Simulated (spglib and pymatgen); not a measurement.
SmGa₆: a form to analyse

SmGa₆: tetragonal, a = 5.9603 Å, b = 5.9603 Å, c = 7.5803 Å, α = 90.00°, β = 90.00°, γ = 90.00°.

Question: Compute d for (110) and (-2 3 2) and their interplanar angle.

Answer: d(110) = 4.215 Å, d(-2 3 2) = 1.515 Å, angle between normals 79.6°; both lie in the zone [2 -2 5].

Question: Compute d for (-2 3 -1) and (-2 3 3) and their interplanar angle.

Answer: d(-2 3 -1) = 1.615 Å, d(-2 3 3) = 1.383 Å, angle between normals 45.5°; both lie in the zone [320].

Question: Compute d for (-1 3 2) and (001) and their interplanar angle.

Answer: d(-1 3 2) = 1.688 Å, d(001) = 7.580 Å, angle between normals 63.6°; both lie in the zone [310].

The structure is the DFT-relaxed one (GGA, GGA+U or r2SCAN) of Materials Project entry mp-1104451. Worked out with spglib and pymatgen to 0.01 Å.
